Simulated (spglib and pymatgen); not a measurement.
Space group Im-3m (No. 229); a = b = c = 8.3061 Å, α = β = γ = 90.00°

| atom | site | symmetry | x | y | z |
|---|---|---|---|---|---|
| Yb | 8c | .-3m | 0.2500 | 0.2500 | 0.2500 |
| Ge | 12e | 4m.m | 0.0000 | 0.0000 | 0.3087 |
| Os | 12d | -4m.2 | 0.0000 | 0.2500 | 0.5000 |
| Os | 2a | m-3m | 0.0000 | 0.0000 | 0.0000 |

Generate every atomic position in the conventional cell.

34 atoms, in fractional coordinates:

| atom | x | y | z |
|---|---|---|---|
| Yb | 0.2500 | 0.2500 | 0.2500 |
| Yb | 0.2500 | 0.2500 | 0.7500 |
| Yb | 0.2500 | 0.7500 | 0.2500 |
| Yb | 0.2500 | 0.7500 | 0.7500 |
| Yb | 0.7500 | 0.2500 | 0.2500 |
| Yb | 0.7500 | 0.2500 | 0.7500 |
| Yb | 0.7500 | 0.7500 | 0.2500 |
| Yb | 0.7500 | 0.7500 | 0.7500 |
| Ge | 0.0000 | 0.0000 | 0.3087 |
| Ge | 0.0000 | 0.0000 | 0.6913 |
| Ge | 0.0000 | 0.3087 | 0.0000 |
| Ge | 0.0000 | 0.6913 | 0.0000 |
| Ge | 0.1913 | 0.5000 | 0.5000 |
| Ge | 0.3087 | 0.0000 | 0.0000 |
| Ge | 0.5000 | 0.1913 | 0.5000 |
| Ge | 0.5000 | 0.5000 | 0.1913 |
| Ge | 0.5000 | 0.5000 | 0.8087 |
| Ge | 0.5000 | 0.8087 | 0.5000 |
| Ge | 0.6913 | 0.0000 | 0.0000 |
| Ge | 0.8087 | 0.5000 | 0.5000 |
| Os | 0.0000 | 0.2500 | 0.5000 |
| Os | 0.0000 | 0.5000 | 0.2500 |
| Os | 0.0000 | 0.5000 | 0.7500 |
| Os | 0.0000 | 0.7500 | 0.5000 |
| Os | 0.2500 | 0.0000 | 0.5000 |
| Os | 0.2500 | 0.5000 | 0.0000 |
| Os | 0.5000 | 0.0000 | 0.2500 |
| Os | 0.5000 | 0.0000 | 0.7500 |
| Os | 0.5000 | 0.2500 | 0.0000 |
| Os | 0.5000 | 0.7500 | 0.0000 |
| Os | 0.7500 | 0.0000 | 0.5000 |
| Os | 0.7500 | 0.5000 | 0.0000 |
| Os | 0.0000 | 0.0000 | 0.0000 |
| Os | 0.5000 | 0.5000 | 0.5000 |

The structure is the DFT-relaxed one (GGA, GGA+U or r2SCAN) of Materials Project entry mp-1190084. By spglib and pymatgen, symprec 0.01 Å.
